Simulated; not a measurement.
Worked example: self-consistent single point of ScCl3 (Pm-3m, 4 atoms in the cell) in the unnamed code.

Computed with LDA (PW92), default PAW files made with PBE (plane waves; the unnamed code).

```
CELL_PARAMETERS angstrom
      4.81160     0.00000     0.00000
      0.00000     4.81160     0.00000
      0.00000     0.00000     4.81160
ATOMIC_POSITIONS crystal
  Sc 0.00000 0.00000 0.00000
  Cl 0.50000 0.00000 0.00000
  Cl 0.00000 0.00000 0.50000
  Cl 0.00000 0.50000 0.00000
```

Reference input (self-consistent single point, DFT, LDA (PW92), plane waves, default PAW files made with PBE): basis.ecutwfc = 420 eV; kpoints.mp_grid.grid = 5 5 5; hamiltonian.xc = lda; hamiltonian.pseudopotentials = {kind: paw} (the program's default PAW files); scf.occupations.method = fermi_dirac; scf.occupations.width = 0.1 eV. This run's input differs from it in these lines:

Input for the unnamed code:
```diff
@@ -14,3 +14,3 @@
 kpoints:
-  mp_grid: { grid: [5, 5, 5] }
+  mp_grid: { grid: [11, 11, 11] }
 hamiltonian:
```

Output (repeated stretches shortened):

```
SCF iter   1: F=—  HF=-5229.214640 eV  |F-HF|=—  |Δ(HF+E_count)|=         —  Δρ=6.98e-3  dr2=7.32e-2  ethr=1.77e-3  ⟨swp⟩=6.2  Hψ=5648  notcnv=0
all-band conjugate gradients solve this SCF's bands
preconditioner: auto → Resta (q_TF=auto, 2.216 Å⁻¹)
SCF iter   2: F=—  HF=-5229.196636 eV  |F-HF|=—  |Δ(HF+E_count)|=   1.80e-2  Δρ=3.20e-3  dr2=7.23e-3  ethr=2.29e-4  ⟨swp⟩=2.1  Hψ=2002  notcnv=0
   [... lines left out ...]
SCF iter   6: F=—  HF=-5229.194678 eV  |F-HF|=—  |Δ(HF+E_count)|=   1.09e-5  Δρ=1.31e-5  dr2=3.94e-7  ethr=2.26e-8  ⟨swp⟩=2.5  Hψ=1676  notcnv=0
SCF iter   7: F=-5229.194679 eV  HF=-5229.194679 eV  |F-HF|=2.93e-8  |Δ(HF+E_count)|=   1.12e-6  Δρ=2.32e-6  dr2=6.17e-9  ethr=3.13e-10  ⟨swp⟩=4.5  Hψ=3862  notcnv=0
SCF 1, on 20 bands, converged in 7 iterations: F = -5229.194679 eV; the run's SCF on all bands comes behind
The result of the SCF on 20 bands, without a stress, told ahead of the SCF on all bands, whose result is the run's:
Free energy (F): -5229.194679 eV
Internal energy: -5229.194677 eV  (E = F + TS)
E sigma→0 (E₀):  -5229.194678 eV
Entropy (-TS):   -0.000002 eV (-0.000 meV/atom)
Fermi energy:    2.624625 eV
--- Forces (eV/Å), atoms counted from 1 ---
  atom   1  Sc    -0.00000000     0.00000000     0.00000000
   [... zero for the other atoms too ...]
Crystal: 4 atoms, lattice volume = 111.396 Å³
Bands: 21, of which v1, the nominal top of the filled ones, is band 16 counted from 1 (15 counted from 0)
Initial density: handed on by an earlier stage of this run
iter 1 solved again at ethr=3.84e-8 eV; its pass at ethr=3.10e-3 eV (dr2=1.23e-5 eV) is discarded
SCF iter   1: F=—  HF=-5229.194679 eV  |F-HF|=—  |Δ(HF+E_count)|=         —  Δρ=2.20e-6  dr2=5.74e-9  ethr=3.84e-8  ⟨swp⟩=3.1  Hψ=9229  notcnv=0
   [... lines left out ...]
preconditioner: auto → Resta (q_TF=auto, 2.216 Å⁻¹)
Free energy (F): -5229.194679 eV
Fermi energy:    2.624612 eV
   [... lines left out ...]
  atom   1  Sc     0.00000000     0.00000000     0.00000000
   [... zero for the other atoms too ...]
--- Stress (GPa, compression-positive) ---
        1.729808       0.000000       0.000000
        0.000000       1.729808       0.000000
        0.000000       0.000000       1.729808
  P = ⅓ Tr σ = 1.7298 GPa (17.298 kbar)
  The stress holds the Pulay correction. Without it, at fixed plane waves, as pw.x and ABINIT print it: P = 1.7267 GPa
```

The run converged in 9 iterations. Against the reference run the free energy is nearly the same (within 1 meV/atom), the pressure stays at 1.73 GPa and the gap on the mesh goes from 2.639 to 2.563 eV.

The starting cell was generated: these elements placed on a structure prototype, without a prior relaxation; it need not be a known phase or ordering of this composition. The unnamed code's pressure includes its estimate of the finite-basis (Pulay) stress.
